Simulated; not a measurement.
# 3-layer 2H-TaOS (2H stacking) in a perpendicular field

Wanted: the out-of-plane response of the 3-layer 2H-TaOS (2H stacking). A positive field points along +c.

Main program and level: unnamed code; plane-wave DFT, r2SCAN-D4, built-in PAW, in the first sound run; inputs show where later runs differ.

## Step 1: The starting structure

The cell holds 9 atoms: 3 S, 3 Ta and 3 O. Cell: a = 3.182 Å, b = 3.182 Å, c = 61.205 Å, α = 90.0°, β = 90.0°, γ = 120.0°. Regions: layer 1: 2H-TaOS, 3 atoms (1 S, 1 Ta and 1 O); layer 2: 2H-TaOS, 3 atoms (1 S, 1 Ta and 1 O); layer 3: 2H-TaOS, 3 atoms (1 S, 1 Ta and 1 O). Vacuum lies along c.

As a file:

```cif
data_structure
_symmetry_space_group_name_H-M 'P 1'
_symmetry_Int_Tables_number 1
_cell_length_a 3.1821
_cell_length_b 3.1821
_cell_length_c 61.2045
_cell_angle_alpha 90.000
_cell_angle_beta 90.000
_cell_angle_gamma 120.000
_cell_volume 536.70
loop_
_atom_site_label
_atom_site_type_symbol
_atom_site_fract_x
_atom_site_fract_y
_atom_site_fract_z
_atom_site_occupancy
S1 S 0.33333 0.66667 0.37661 1
Ta2 Ta 0.00000 0.00000 0.40667 1
O3 O 0.33333 0.66667 0.42674 1
S4 S 0.00000 0.00000 0.47494 1
Ta5 Ta 0.33333 0.66667 0.50499 1
O6 O 0.00000 0.00000 0.52506 1
S7 S 0.33333 0.66667 0.57326 1
Ta8 Ta 0.00000 0.00000 0.60332 1
O9 O 0.33333 0.66667 0.62339 1
```

## Step 2: Relaxation

The starting cell is a guess, so the in-plane lattice and the atoms are relaxed first, with the slab cut off from its images along the normal.

Input file input.yaml:

```yaml
crystal:
  lattice:
    - [3.18206, 0.0, 0.0]
    - [-1.59103, 2.7557447964, 0.0]
    - [0.0, 0.0, 61.204530426]
  atoms:
    - { symbol: S, position: [0.3333333333, 0.6666666667, 0.3766061081] }
    - { symbol: Ta, position: [0.0, 0.0, 0.4066658294], spin: 1.0 }
    - { symbol: O, position: [0.3333333333, 0.6666666667, 0.4267360051] }
    - { symbol: S, position: [0.0, 0.0, 0.4749350515] }
    - { symbol: Ta, position: [0.3333333333, 0.6666666667, 0.5049947727], spin: 1.0 }
    - { symbol: O, position: [0.0, 0.0, 0.5250649485] }
    - { symbol: S, position: [0.3333333333, 0.6666666667, 0.5732639949] }
    - { symbol: Ta, position: [0.0, 0.0, 0.6033237162], spin: 1.0 }
    - { symbol: O, position: [0.3333333333, 0.6666666667, 0.6233938919] }
  periodic: [true, true, false]
magnetization:
  spin_polarized: true
kpoints:
  mp_grid: { grid: [12, 12, 1] }
hamiltonian:
  xc: r2scan
  dispersion: d4
scf:
  occupations: { method: fermi_dirac, width: 0.05 }
  convergence: { dr2_threshold: 1.0e-09 }
relax:
  f_tol: 0.004
  max_steps: 90
  cell: {}
output:
  write_potential: true
  write_density: true
  volumetric_format: npy
```

On the command line:

```
$ dft run input.yaml --threads 4 --pin off --max-ram 12288MiB --backend cpu --events-out ev --progress --plain --runs-dir out
```

Numbers of over 12 decimals in the logs are rounded to 6 here.

What it wrote:

```text
Warning: relax.cell: scf.convergence.dr2_threshold = 1e-9 eV is looser than the 1.42803320121e-10 eV advised for a relaxation that steers and ends on the stress (1e-10 eV for each atom of the cell: 9, times the square of relax.cell.stress_2d_tol = 0.05 N/m over 25.1 Å (the atoms' height at the walk's start and 5 Å past either face), 1.992e-2 GPa, over a crystal's default 0.05). What an SCF threshold leaves in a stress goes as its square root, and in the free energy as the threshold itself, and one threshold admits the most on a small cell: [figures from the program's tests cut] Set scf.convergence.dr2_threshold to 1.42803320121e-10 eV or tighter. [rest of the remark cut]
Engine: dft, x86_64-unknown-linux-gnu
Pseudopotentials: kind: paw
Pseudopotential: S, paw, valence charge 6, recommended cutoff 500 eV (meta_gga), S.paw
Pseudopotential: Ta, paw, valence charge 13, recommended cutoff 500 eV (meta_gga), Ta.paw
Pseudopotential: O, paw, valence charge 6, recommended cutoff 500 eV (meta_gga), O.paw
Functional definition: r2SCAN
  parameter k0 = 0.174
  parameter k1 = 0.065
  parameter a1 = 4.9479
  exchange = r2scan_x(k0 = k0, k1 = k1, a1 = a1)
  correlation = r2scan_c
Crystal: 9 atoms, lattice volume = 536.699 Å³
Basis set: ecut = 500 eV, 13549 PW (Γ), exchange–correlation on 96×96×1800 points (64 copies of the dense FFT grid, shifted against one another)
Bands: 48, of which v1, the nominal top of the filled ones, is band 38 counted from 1 (37 counted from 0)
Symmetry: 6 space group operations
Space group: P3m1 (ITA 156), of the structure as read, at distance tolerance 8.1e-5 Å
Magnetic group: BNS 156.49 (UNI 1279), of the structure as read, at distance tolerance 8.1e-5 Å
k-points: 19 of 144 (time reversal used)
Non-local potential: S, projectors of the file, l = 0: 2, l = 1: 2, l = 2: 2
Non-local potential: Ta, projectors of the file, l = 0: 3, l = 1: 2, l = 2: 2, l = 3: 1
Non-local potential: O, projectors of the file, l = 0: 2, l = 1: 2, l = 2: 1
PAW form: soft (Blöchl's): semilocal exchange-correlation on the pseudo side does not see the compensation charge
PAW frozen core: S, regenerated for the run's functional (the file was generated under x = pbe(κ = 0.804, μ = 0.219515), c = pbe(β = 0.066725))
PAW frozen core: Ta, regenerated for the run's functional (the file was generated under x = pbe(κ = 0.804, μ = 0.219515), c = pbe(β = 0.066725))
PAW frozen core: O, regenerated for the run's functional (the file was generated under x = pbe(κ = 0.804, μ = 0.219515), c = pbe(β = 0.066725))
PAW one-centre angular grid: S, 302 points (default); XC on 160 Gauss nodes
PAW one-centre angular grid: Ta, 590 points (default); XC on 160 Gauss nodes
PAW one-centre angular grid: O, 302 points (default); XC on 160 Gauss nodes
Initial density: superposition of atomic densities (neutral atoms: chi_scale 0, normalization atom)
Starting moments: Σ|m| = 3 μB on 3 of 9 sites
Initial wavefunctions: pseudopotential atomic-orbital guess
Functional: x = r2scan, c = r2scan; τ floored in thin density (d = 2e-4 eV/Å³)
SCF iter   1: F=—  HF=-34266.686734 eV  |F-HF|=—  |Δ(HF+E_count)|=         —  Δρ=2.95e-2 (↑2.95e-2 ↓2.76e-2)  dr2=2.32e1  dr2_τ=3.89e-1  dr2_m=1.02e-1  M=2.453 μB ∫|m|=2.576 μB  β_m=1.00  ethr=3.10e-3  ⟨swp⟩=12.1  Hψ=11877  notcnv=0
Mixer restart at iter 1: flushing history
preconditioner: auto → LDOS  [metal: Δε(μ)=0.020 eV  Ē_g=8.685 eV  σ=0.050 eV  W_gap=0.10  n_scr=38 (ndim 8)  ℏωp=10.8 eV  f_vac=0.696  D(μ)=4.18/eV (n_scr^D=22)]
spin=Collinear: LDOS preconditioning applied to the charge; magnetization (m = ρ↑ − ρ↓) channel mixes plain (no charge-response kernel on spin).
SCF iter   2: F=—  HF=-34264.175818 eV  |F-HF|=—  |Δ(HF+E_count)|=    2.51e0  Δρ=1.75e-2 (↑1.75e-2 ↓1.63e-2)  dr2=9.36e0  dr2_τ=5.24e-2  dr2_m=1.94e-2  M=2.837 μB ∫|m|=2.942 μB  β_m=0.35  ethr=3.10e-3  ⟨swp⟩=4.5  Hψ=4613  notcnv=0  defer=110  κ⁻¹=1.0e0(r=1)
SCF iter   3: F=—  HF=-34262.799851 eV  |F-HF|=—  |Δ(HF+E_count)|=    1.38e0  Δρ=6.76e-3 (↑6.76e-3 ↓6.18e-3)  dr2=4.16e-1  dr2_τ=1.65e-2  dr2_m=5.35e-2  M=2.882 μB ∫|m|=3.009 μB  β_m=1.00  ethr=3.10e-3  ⟨swp⟩=4.7  Hψ=4621  notcnv=0  defer=112  κ⁻¹=5.8e-2(r=2)
SCF iter   4: F=—  HF=-34262.964845 eV  |F-HF|=—  |Δ(HF+E_count)|=   1.65e-1  Δρ=3.53e-3 (↑3.53e-3 ↓3.51e-3)  dr2=1.24e-1  dr2_τ=3.65e-3  dr2_m=1.12e-3  M=2.814 μB ∫|m|=2.925 μB  β_m=1.00  ethr=5.55e-4  ⟨swp⟩=3.7  Hψ=4423  notcnv=0  defer=114  κ⁻¹=9.6e-3(r=3)
SCF iter   5: F=—  HF=-34262.996770 eV  |F-HF|=—  |Δ(HF+E_count)|=         —  Δρ=1.76e-3 (↑1.63e-3 ↓1.76e-3)  dr2=5.35e-2  dr2_τ=8.57e-4  dr2_m=5.04e-4  M=2.767 μB ∫|m|=2.869 μB  β_m=1.00  ethr=1.65e-4  ⟨swp⟩=3.3  Hψ=3427  notcnv=0  defer=114  κ⁻¹=9.6e-3(r=3)
SCF iter   6: F=—  HF=-34263.004445 eV  |F-HF|=—  |Δ(HF+E_count)|=   7.67e-3  Δρ=1.28e-3 (↑1.18e-3 ↓1.28e-3)  dr2=3.08e-2  dr2_τ=3.82e-4  dr2_m=1.05e-4  M=2.773 μB ∫|m|=2.873 μB  β_m=1.00  ethr=7.14e-5  ⟨swp⟩=2.0  Hψ=2519  notcnv=0  defer=114  κ⁻¹=3.1e-4(r=4)
SCF iter   7: F=—  HF=-34263.018366 eV  |F-HF|=—  |Δ(HF+E_count)|=   1.39e-2  Δρ=3.40e-4 (↑2.44e-4 ↓3.40e-4)  dr2=1.80e-3  dr2_τ=3.99e-5  dr2_m=2.41e-4  M=2.793 μB ∫|m|=2.894 μB  β_m=1.00  ethr=4.11e-5  ⟨swp⟩=3.2  Hψ=3640  notcnv=0  defer=114  κ⁻¹=6.4e-5(r=5)
SCF iter   8: F=—  HF=-34263.019097 eV  |F-HF|=—  |Δ(HF+E_count)|=   7.31e-4  Δρ=2.09e-4 (↑1.36e-4 ↓2.09e-4)  dr2=1.19e-3  dr2_τ=9.66e-6  dr2_m=4.67e-5  M=2.794 μB ∫|m|=2.899 μB  β_m=1.00  ethr=2.40e-6  ⟨swp⟩=3.2  Hψ=3862  notcnv=0  defer=114  κ⁻¹=2.0e-5(r=6)
SCF iter   9: F=—  HF=-34263.019316 eV  |F-HF|=—  |Δ(HF+E_count)|=   2.20e-4  Δρ=1.44e-4 (↑9.79e-5 ↓1.44e-4)  dr2=6.03e-4  dr2_τ=3.83e-6  dr2_m=8.61e-6  M=2.795 μB ∫|m|=2.902 μB  β_m=1.00  ethr=1.59e-6  ⟨swp⟩=1.9  Hψ=2418  notcnv=0  defer=114  κ⁻¹=2.3e-6(r=7)
SCF iter  10: F=—  HF=-34263.019380 eV  |F-HF|=—  |Δ(HF+E_count)|=   6.42e-5  Δρ=7.57e-5 (↑6.74e-5 ↓7.57e-5)  dr2=4.52e-5  dr2_τ=1.06e-6  dr2_m=5.07e-7  M=2.796 μB ∫|m|=2.905 μB  β_m=1.00  ethr=8.04e-7  ⟨swp⟩=2.7  Hψ=3294  notcnv=0  defer=114  κ⁻¹=6.4e-7(r=8)
SCF iter  11: F=—  HF=-34263.019419 eV  |F-HF|=—  |Δ(HF+E_count)|=   3.88e-5  Δρ=4.20e-5 (↑4.20e-5 ↓4.00e-5)  dr2=1.84e-5  dr2_τ=3.27e-7  dr2_m=1.17e-7  M=2.796 μB ∫|m|=2.906 μB  β_m=1.00  ethr=6.03e-8  ⟨swp⟩=3.4  Hψ=3850  notcnv=0  defer=114  κ⁻¹=5.3e-7(r=8)
SCF iter  12: F=—  HF=-34263.019446 eV  |F-HF|=—  |Δ(HF+E_count)|=   2.65e-5  Δρ=1.20e-5 (↑1.20e-5 ↓1.16e-5)  dr2=2.17e-6  dr2_τ=4.19e-8  dr2_m=1.21e-7  M=2.796 μB ∫|m|=2.905 μB  β_m=1.00  ethr=2.45e-8  ⟨swp⟩=3.2  Hψ=3842  notcnv=0  defer=114  κ⁻¹=4.1e-6(r=8)
[...]
SCF iter   3: F=—  HF=-34265.066344 eV  |F-HF|=—  |Δ(HF+E_count)|=   5.13e-7  Δρ=1.09e-5 (↑1.09e-5 ↓1.08e-5)  dr2=3.12e-7  dr2_τ=8.06e-8  dr2_m=6.39e-10  M=2.221 μB ∫|m|=2.300 μB  β_m=1.00  ethr=8.60e-10  ⟨swp⟩=1.6  Hψ=2135  notcnv=0  κ⁻¹=3.4e-2(r=2)
SCF iter   4: F=—  HF=-34265.066345 eV  |F-HF|=—  |Δ(HF+E_count)|=   5.87e-7  Δρ=2.38e-6 (↑2.38e-6 ↓2.23e-6)  dr2=3.53e-8  dr2_τ=5.12e-9  dr2_m=5.40e-10  M=2.221 μB ∫|m|=2.300 μB  β_m=1.00  ethr=4.15e-10  ⟨swp⟩=3.2  Hψ=4044  notcnv=0  κ⁻¹=3.8e-3(r=3)
SCF iter   5: F=—  HF=-34265.066345 eV  |F-HF|=—  |Δ(HF+E_count)|=   2.11e-8  Δρ=1.42e-6 (↑1.42e-6 ↓1.41e-6)  dr2=1.01e-8  dr2_τ=1.44e-9  dr2_m=4.10e-11  M=2.221 μB ∫|m|=2.300 μB  β_m=1.00  ethr=4.70e-11  ⟨swp⟩=2.8  Hψ=3166  notcnv=0  κ⁻¹=2.5e-3(r=4)
SCF iter   6: F=—  HF=-34265.066345 eV  |F-HF|=—  |Δ(HF+E_count)|=   1.49e-8  Δρ=2.94e-7 (↑2.89e-7 ↓2.94e-7)  dr2=1.81e-9  dr2_τ=5.38e-11  dr2_m=1.34e-11  M=2.221 μB ∫|m|=2.300 μB  β_m=1.00  ethr=1.35e-11  ⟨swp⟩=3.3  Hψ=4098  notcnv=0  κ⁻¹=3.6e-4(r=5)
SCF iter   7: F=—  HF=-34265.066345 eV  |F-HF|=—  |Δ(HF+E_count)|=  4.87e-10  Δρ=2.64e-7 (↑2.64e-7 ↓2.52e-7)  dr2=2.90e-9  dr2_τ=3.72e-11  dr2_m=7.74e-12  M=2.221 μB ∫|m|=2.300 μB  β_m=1.00  ethr=2.42e-12  ⟨swp⟩=1.7  Hψ=2397  notcnv=0  κ⁻¹=3.7e-5(r=6)
SCF iter   8: F=-34265.066345 eV  HF=-34265.066345 eV  |F-HF|=9.39e-10  |Δ(HF+E_count)|=   1.32e-9  Δρ=1.09e-7 (↑1.09e-7 ↓1.03e-7)  dr2=5.66e-10  dr2_τ=5.63e-12  dr2_m=7.37e-13  M=2.221 μB ∫|m|=2.300 μB  ethr=1.33e-12  ⟨swp⟩=12.6  Hψ=15001  notcnv=0
SCF 8 converged in 8 iterations: F = -34265.066345 eV  dr2 = 5.66e-10
relax step   8: F+E_penalty+E_count = -34265.06634475 eV  Δ(F+E_penalty+E_count) = +1.572e-3 eV  max|allowed force component| = 2.938e-3 eV/Å  Δτ_max = 0.0000 Å  P = +0.003 N/m  Ω = 520.235 Å³  fix = [c, alpha, beta]  reactions: c +0.000 N/m  stress off target by 3.33e-3 N/m on what of the cell is left free  SCF on the basis re-selected at this cell (its energy is not comparable with the rows above)  (8 SCF iters)
basis re-selected at this cell: Δ(F+E_penalty+E_count) = +1.572e-3 eV, ΔP = +0.009 N/m vs the last step (what re-selecting the basis moved, of the pressure what is left beyond the Pulay correction that the steps carried, after the strain that the cell walked since its last selection, with what the two solves' SCF thresholds leave and, on support functions, any second-order correction that the steps lacked; it is no m [...]
WARN: The output density's exchange-correlation potential varies sharply where the density is thin. Do not read a vacuum level from v_tot or v_xc, or from such a field of the output density. On a cell that repeats whose density bears no net charge and no dipole along the vacuum's axis use v_es (v_loc + v_h of the components); under efield.dipole_correction with no amplitude use v_es + v_field, which holds any externa [...]
an SCF from ferrimagnetic starting moments (0.00, -1.00, 0.00, 0.00, 1.00, 0.00, 0.00, 1.00, 0.00 Bohr magnetons, atom by atom) was not made, so that it is not known whether that order lies lower: the deck asks for what bars it, or types moments that do (magnetization.spin_polarized, in the input reference, names some of the keys), or the run goes by scf.lower_state_search: light, the default, which as a rule tries one only behind a close that has lost an order of both signs, or on which an open d or half-filled 4f shell of a PAW file has lost a moment that was set nearer to Hund's than to what is left; [rest of the remark cut]
SCF converged after 8 iterations
Stability not checked: this state was not tested for a lower state beside it, because the mixer in use, unlike msr1, does not test its closes by its own steps (another_mixer; see scf.mixing.algorithm and scf.lower_state_search)
Magnetization: 2.2210 μB (38.6105 up, 36.3895 down)
Absolute magnetization: 2.3002 μB (∫|ρ↑−ρ↓|, with the PAW one-centre terms)
Spin contamination: 0.0145 ħ² per cell (⟨S²⟩ above its minimum at these occupations)
Per-site moments (μB) at R_I (Å): [(0.00773435, 1.011996), (0.229477, 0.865055), (0.086595, 0.865055), (0.00917509, 1.011420), (0.229737, 0.865394), (0.085650, 0.865394), (0.00929116, 1.011503), (0.231136, 0.865866), (0.086331, 0.865866)]
Free energy (F): -34265.066345 eV
Harris-Foulkes:  -34265.066345 eV  (|F-HF|=9.39e-10)
Internal energy: -34265.033601 eV  (E = F + TS)
E sigma→0 (E₀):  -34265.049973 eV
Entropy (-TS):   -0.032743 eV (-3.638 meV/atom)
Fermi energy:    -5.700142 eV
--- Per-component energies (eV) ---
  E_band       = -1881.411119
  E_kinetic    = 1951.969194
  E_local      = -595018.984430  (includes V_loc(G=0)·N_el)
  E_nonlocal   = 270.558827
  E_hartree    = 296301.729504
  E_xc         = -1110.483168
  E_vxc        = -1269.000669  (∫ρ·V_xc dr)
  E_paw        = -27576.802607  (= ΣΔE_a)
  E_vpaw       = -486.856699  (= ΣTr[D̂ρ^β])
  E_aug_tail   = 0.003264  (compensation charges beyond the density's cutoff)
  E_vtau       = 67.443097  (kinetic-family band-sum trace: ∫τ·v_τ [+ j·A + Jᵃ·Aᵃ] dr)
  E_ewald      = 290920.383138
  E_disp       = -0.713359  (pairwise vdW)
  E_core_change = -2.693964  (= ΣΔE_core)
  E_smearing   = -0.032743  (= −TS)
  E_closure    = 0.000000  (closes the sum)
  Σ components = -34265.066345   (vs F -34265.066345, Δ=0.00e0)
--- Forces (eV/Å), atoms counted from 1 ---
  atom   1  S      0.00000000     0.00000000     0.00091563
  atom   2  Ta     0.00000000     0.00000000     0.00003701
  atom   3  O      0.00000000     0.00000000     0.00064014
  atom   4  S      0.00000000    -0.00000000    -0.00063392
  atom   5  Ta     0.00000000    -0.00000000     0.00032563
  atom   6  O      0.00000000    -0.00000000    -0.00254237
  atom   7  S      0.00000000     0.00000000     0.00293723
  atom   8  Ta     0.00000000     0.00000000    -0.00030064
  atom   9  O      0.00000000     0.00000000    -0.00138957
  max |Σ_I F_I| component: 1.09e-5 eV/Å
--- 2D stress c σ (N/m, compression-positive) ---
        0.003327      -0.000000       0.000000
        0.000000       0.003327       0.000000
        0.000000       0.000000       0.000000
  P = ½ c Tr σ = 0.0033 N/m
--- Band table (eV; the first three rows and the last of 38) ---
  k-point 0 ↑: bands = [... 34 lower, -7.4838, -7.4838, -5.1181, -4.8706, -4.6494, -2.4055, -2.4055, -2.3629, ... 6 higher]
  k-point 1 ↑: bands = [... 34 lower, -7.5955, -7.5791, -5.1583, -5.0190, -4.9073, -2.6064, -2.5489, -2.4946, ... 6 higher]
  k-point 2 ↑: bands = [... 34 lower, -7.7910, -7.7763, -5.5857, -5.5578, -5.5355, -2.8333, -2.7833, -2.7144, ... 6 higher]
  k-point 18 ↓: bands = [... 34 lower, -8.2710, -8.2634, -5.3011, -5.2965, -5.2924, -2.9161, -2.9072, -2.8928, ... 6 higher]
  the weakly bound empty levels are not read free of the cell's end (no_gap_told)
--- Relaxed structure (7 steps of the walk, 7 accepted, 1 SCFs on fresh bases) ---
  F+E_penalty+E_count = -34265.06634475 eV   max|allowed force component| = 2.938e-3 eV/Å   (the final SCF, on the basis selected at the relaxed cell)
  cell:  # Å, volume = 520.2348 Å³
    - [3.132872, 0, 0]
    - [-1.566436, 2.713146, 0]
    - [0, 0, 61.204530426]
  atoms:
    - { symbol: S, position: [0.333333, 0.666667, 0.385740] }
    - { symbol: Ta, position: [8.76242081944218e-18, -2.1701890401338448e-17, 0.412821] }
    - { symbol: O, position: [0.333333, 0.666667, 0.430160] }
    - { symbol: S, position: [4.193510643235641e-18, -2.1701890401338543e-17, 0.477881] }
    - { symbol: Ta, position: [0.333333, 0.666667, 0.504928] }
    - { symbol: O, position: [-3.9458699075868785e-18, -2.1701890401338543e-17, 0.522293] }
    - { symbol: S, position: [0.333333, 0.666667, 0.569885] }
    - { symbol: Ta, position: [-9.092279163000327e-18, -2.1701890401338485e-17, 0.596937] }
    - { symbol: O, position: [0.333333, 0.666667, 0.614340] }
```

Wall time 6.7 min (4 threads of AMD EPYC 9R14 (Zen 4), shared host); peak memory 2.4 GiB.

The steps of the relaxation:

```tsv
step	energy less that of the first step (eV)	largest force component (eV/Å)	volume (Å³)
1	0.0000	3.2604	536.70
2	-1.9367	1.0199	529.26
3	-2.0219	0.0835	513.54
4	-2.0455	0.1423	519.99
5	-2.0483	0.0282	520.39
6	-2.0485	0.0057	520.27
7	-2.0485	0.0029	520.23
8*	-2.0469	0.0029	520.23
```

Relaxation steps marked * repeat the geometry before them on a plane-wave basis chosen anew for their cell, so energy and pressure can jump there.

Forces are held to the 6 operations that the run works with; a distortion that breaks them can't arise in this run.

```tsv
cell as run	before	after	change
a (Å)	3.182	3.133	-1.5 %
b (Å)	3.182	3.133	-1.5 %
```

The atoms that moved most (Å, along periodic axes as changes of fractional coordinates times the final cell, across vacuum about the mean position):

```tsv
atom	dx	dy	dz	length
S1	0.000	0.000	0.559	0.559
O9	0.000	0.000	-0.554	0.554
Ta8	0.000	0.000	-0.391	0.391
Ta2	0.000	0.000	0.377	0.377
O3	0.000	0.000	0.210	0.210
S7	0.000	0.000	-0.207	0.207
S4	0.000	0.000	0.180	0.180
O6	0.000	0.000	-0.170	0.170
```

The relaxed structure:

```cif
data_structure
_symmetry_space_group_name_H-M 'P 1'
_symmetry_Int_Tables_number 1
_cell_length_a 3.1329
_cell_length_b 3.1329
_cell_length_c 61.2045
_cell_angle_alpha 90.000
_cell_angle_beta 90.000
_cell_angle_gamma 120.000
_cell_volume 520.23
loop_
_atom_site_label
_atom_site_type_symbol
_atom_site_fract_x
_atom_site_fract_y
_atom_site_fract_z
_atom_site_occupancy
S1 S 0.33333 0.66667 0.38574 1
Ta2 Ta 0.00000 0.00000 0.41282 1
O3 O 0.33333 0.66667 0.43016 1
S4 S 0.00000 0.00000 0.47788 1
Ta5 Ta 0.33333 0.66667 0.50493 1
O6 O 0.00000 0.00000 0.52229 1
S7 S 0.33333 0.66667 0.56989 1
Ta8 Ta 0.00000 0.00000 0.59694 1
O9 O 0.33333 0.66667 0.61434 1
```

This step gave:

```
energy at zero smearing : -34265.0500 eV
total moment            : 2.221 μB
```

Site moment by atom:

```tsv
atom	site moment (μB)
S1	0.008
Ta2	0.229
O3	0.087
S4	0.009
Ta5	0.230
O6	0.086
S7	0.009
Ta8	0.231
O9	0.086
```

The lattice constant a goes from 3.182 to 3.133 Å.

(Continued in part 2 of 4.)

[Logs are printed without paths, hosts, clocks, repeated set-up lines and the standing remarks that a program may print on its own settings, such as how far it seeks lower states.]

[Hosts, paths, dates, database ids (printed as entryN), source tags and the programs' standing remarks are cut or masked in the printed files.]

[Maps of the electrostatic potential energy from the program leave out the sawtooth potential of an applied field or a dipole correction, so their vacuum need not be flat; planar profiles and work functions include it.]
